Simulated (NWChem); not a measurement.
```
               SMILES  formula  geometry optimised at
-  ------------------  -------  ---------------------
A             FC1COC1   C3H5FO          PBE0/def2-SVP
B  F[C@@H]1[C@H](C1)O   C3H5FO          PBE0/def2-SVP
C            CO/C=C/F   C3H5FO          PBE0/def2-SVP
D            C=C(F)OC   C3H5FO          PBE0/def2-SVP
```

Task: Rank by solvation free energy in water, lowest first, as NWChem gives it at PBE0/def2-SVP with SMD on gas-phase geometries. Flexible species stand in one conformer each, which need not be the lowest.

Result: B (-5.0 kcal/mol), A (-3.5 kcal/mol), C (-0.2 kcal/mol), D (0.7 kcal/mol)
